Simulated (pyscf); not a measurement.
Thermochemistry of product channels of H₃C–GaH₂ on the singlet surface, in eV, from ωB97M-D3(BJ)/def2-TZVP energies (ideal gas, 1 atm, RRHO with modes under 100 cm⁻¹ raised to 100, one conformer, R ln 2 for rigid chiral ones). Optimised with ωB97X-D3(BJ)/def2-SVP in PySCF.

| products | ΔE | ΔH(298 K) | ΔG(298 K) | ΔG(900 K) |
|---|---|---|---|---|
| CH₄ + GaH [singlet] | +0.43 | +0.47 | +0.14 | -0.47 |
| H₃C–Ga [singlet] + H₂ | +0.75 | +0.68 | +0.37 | -0.28 |

The channel to CH₄ + GaH [singlet] turns favourable between 298 and 1200 K (ΔG from +0.14 eV to -0.75 eV). The channel to H₃C–Ga [singlet] + H₂ turns favourable between 298 and 1200 K (ΔG from +0.37 eV to -0.59 eV).

These are energies of the channels, which say nothing of barriers. Elements up to Kr have no core potential and no relativistic terms here.
